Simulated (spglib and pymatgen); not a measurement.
**Eu4As7Ir8: one structure**

This cell was written in a non-standard basis with a shifted origin.

```cif
data_As14Eu8Ir16
_chemical_formula_sum 'As14 Eu8 Ir16'
_space_group_name_H-M_alt 'P 1'
_space_group_IT_number 1
_cell_length_a 4.11460
_cell_length_b 20.66418
_cell_length_c 14.23004
_cell_angle_alpha 48.459
_cell_angle_beta 73.193
_cell_angle_gamma 101.485
loop_
_space_group_symop_operation_xyz
  'x, y, z'
loop_
_atom_site_label
_atom_site_type_symbol
_atom_site_fract_x
_atom_site_fract_y
_atom_site_fract_z
_atom_site_occupancy
As1 As 0.72993 0.29108 0.56054 1
As2 As 0.27973 0.59548 0.81514 1
As3 As 0.68743 0.75428 0.06624 1
As4 As 0.23833 0.38498 0.64604 1
As5 As 0.77133 0.50158 0.72964 1
As6 As 0.59893 0.83408 0.73454 1
As7 As 0.85653 0.53748 0.18034 1
As8 As 0.84893 0.69988 0.35034 1
As9 As 0.41073 0.05248 0.64114 1
As10 As 0.94243 0.97348 0.03044 1
As11 As 0.15313 0.34908 0.19534 1
As12 As 0.16073 0.18668 0.02534 1
As13 As 0.32223 0.13228 0.30944 1
As14 As 0.06723 0.91308 0.34524 1
Eu1 Eu 0.22143 0.72878 0.50674 1
Eu2 Eu 0.26323 0.23018 0.46634 1
Eu3 Eu 0.49133 0.95698 0.46504 1
Eu4 Eu 0.74643 0.65638 0.90934 1
Eu5 Eu 0.51833 0.92958 0.91064 1
Eu6 Eu 0.84393 0.34088 0.99634 1
Eu7 Eu 0.16573 0.54568 0.37934 1
Eu8 Eu 0.78823 0.15778 0.86894 1
Ir1 Ir 0.59663 0.36328 0.76604 1
Ir2 Ir 0.35493 0.10748 0.75194 1
Ir3 Ir 0.58823 0.49958 0.91074 1
Ir4 Ir 0.81303 0.99668 0.18304 1
Ir5 Ir 0.15293 0.42898 0.27544 1
Ir6 Ir 0.80153 0.16568 0.36354 1
Ir7 Ir 0.65473 0.77908 0.62374 1
Ir8 Ir 0.19663 0.88988 0.19264 1
Ir9 Ir 0.42143 0.38698 0.46494 1
Ir10 Ir 0.20813 0.72088 0.01214 1
Ir11 Ir 0.41303 0.52328 0.60964 1
Ir12 Ir 0.57843 0.78608 0.20704 1
Ir13 Ir 0.93293 0.01798 0.58444 1
Ir14 Ir 0.85673 0.45758 0.10024 1
Ir15 Ir 0.07673 0.86858 0.79124 1
Ir16 Ir 0.43123 0.10048 0.16864 1
```

Problem. Find the space group, the conventional cell and the occupied Wyckoff positions.

Solution. Monoclinic, point group 2/m, Pearson symbol mP38; the primitive cell holds 38 atoms. Sites, in one of the equivalent choices of origin:

Space group P2₁/m (No. 11); a = 13.106 Å, b = 4.115 Å, c = 13.622 Å, α = 90.00°, β = 98.49°, γ = 90.00°

```tsv
atom	site	symmetry	x	y	z
Eu	2e	m	0.2131	0.2500	0.5654
Eu	2e	m	0.5137	0.2500	0.7091
Eu	2e	m	0.2855	0.2500	0.8956
Eu	2e	m	0.1024	0.2500	0.2061
As	2e	m	0.2566	0.7500	0.0809
As	2e	m	0.0942	0.7500	0.4133
As	2e	m	0.5302	0.2500	0.1272
As	2e	m	0.8478	0.2500	0.2795
As	2e	m	0.6092	0.2500	0.4375
As	2e	m	0.3110	0.2500	0.3106
As	2e	m	0.0583	0.2500	0.8999
Ir	2e	m	0.3428	0.2500	0.1380
Ir	2e	m	0.2776	0.7500	0.3981
Ir	2e	m	0.9200	0.2500	0.0018
Ir	2e	m	0.4253	0.2500	0.4713
Ir	2e	m	0.0563	0.2500	0.7208
Ir	2e	m	0.4466	0.7500	0.0486
Ir	2e	m	0.6642	0.2500	0.2717
Ir	2e	m	0.0143	0.7500	0.5733
```

Coordinates from mp-1205141 of the Materials Project (computed, not measured). Worked out with spglib and pymatgen to 0.01 Å.
